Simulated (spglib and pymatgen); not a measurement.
## Lu(FeSi)₂ in I4/mmm

Space group I4/mmm (No. 139); a = b = 3.8410 Å, c = 9.7275 Å, α = β = γ = 90.00°

| atom | site | symmetry | x | y | z |
|---|---|---|---|---|---|
| Lu | 2a | 4/mmm | 0.0000 | 0.0000 | 0.0000 |
| Fe | 4d | -4m2 | 0.0000 | 0.5000 | 0.2500 |
| Si | 4e | 4mm | 0.0000 | 0.0000 | 0.3738 |

Problem. What layers does a cut along (101) meet, and what is the surface unit cell?

Solution. Surface mesh 3.841 Å × 5.571 Å, angle 110.2°, area 20.09 Å². The stacking repeats (up to a lateral shift) every 3.573 Å. Layers (atoms within 0.1 Å grouped), per mesh:

```csv
layer,height (Å),atoms,gap to next (Å)
1,0.00,Si,0.44
2,0.44,Fe,0.89
3,1.34,Lu,0.89
4,2.23,Fe,0.44
5,2.67,Si,0.90
```

Coordinates from mp-571098 of the Materials Project (computed, not measured). By spglib and pymatgen, symprec 0.01 Å.
